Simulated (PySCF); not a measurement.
Gas-phase reaction: 2 GeF2 + 5 GeH3F ⇌ 2 Ge2H6 + 3 GeHF3

Computed with PySCF and rigid-rotor harmonic-oscillator thermochemistry at 1 bar. † marks an energy on the PBE0/def2-TZVP geometry and frequencies; other levels use their own. MP2 freezes the core. 6-31G* has spherical d functions here. All species are closed-shell singlets. Ge: all electrons, no relativistic terms. GeHF3: computed as isolated molecules; such fragments, hydroxides, amides, oligomers or adducts are transient or little studied in the gas. MP2 isn't extrapolated to the basis-set limit; its ΔH°(298 K) is -232.3 kJ in def2-SVP and -234.2 kJ in def2-TZVPP. The harmonic model lacks anharmonicity and excited electronic states, which grow with temperature; levels with a mode under 35 cm⁻¹ are left out. Internal rotation in Ge2H6 is treated as a harmonic vibration of one conformer, which makes the entropy rough.

ΔH° and ΔS° at 298 K: HF/6-31G* -179 kJ, -324 J/K; MP2/def2-SVP† -232 kJ, -318 J/K; PBE0/def2-TZVP -190 kJ, -318 J/K; r2SCAN/def2-TZVP† -206 kJ, -318 J/K; LDA/def2-TZVP† -235 kJ, -318 J/K.

With the heat capacities included, give log10 K (1 bar) at 500, 1000, 1200, 2000, 2500 K from HF/6-31G*, MP2/def2-SVP†, PBE0/def2-TZVP, r2SCAN/def2-TZVP†, LDA/def2-TZVP†.


| T (K) | HF/6-31G* | MP2/def2-SVP† | PBE0/def2-TZVP | r2SCAN/def2-TZVP† | LDA/def2-TZVP† |
|---|---|---|---|---|---|
| 500 | 1.9 | 7.8 | 3.4 | 5.1 | 8.1 |
| 1000 | -6.7 | -3.6 | -5.8 | -5.0 | -3.4 |
| 1200 | -8.0 | -5.4 | -7.2 | -6.5 | -5.2 |
| 2000 | -10.4 | -8.7 | -9.8 | -9.4 | -8.6 |
| 2500 | -11.0 | -9.6 | -10.5 | -10.1 | -9.5 |
